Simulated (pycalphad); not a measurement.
## Solubility of Mg in β-Mn Mn

All values are pycalphad results on the COST 507 light-alloy database (1999) (1 atm), not direct measurements. The data set is of 1999 and partly superseded.

Each column gives the Mg content (at.%) of the matrix in two-phase equilibrium with that one phase alone, all others suspended, so the columns of phases that are not stable there are metastable solubilities; "dissolved" means that the alloy named is a single phase.

```
T (K)  against hcp  stable phases of Mn-15Mg (at.%)
-----  -----------  -------------------------------
1000         0.017                    β-Mn + liquid
1040         0.024                    β-Mn + liquid
1090         0.036                    β-Mn + liquid
1130         0.048                    β-Mn + liquid
1180         0.067                    β-Mn + liquid
1220         0.087                    β-Mn + liquid
1270          0.12                    β-Mn + liquid
1310          0.14                    β-Mn + liquid
1360          0.18                             β-Mn
```

Task: Fit ln x(Mg) against 1/T for the solubility against hcp (mole fractions, points under 5 at.%).

Result: The slope gives Q ≈ 75 kJ per mole of dissolved Mg, with a prefactor of about 1.4; the line misses the points by up to 0.026 %.
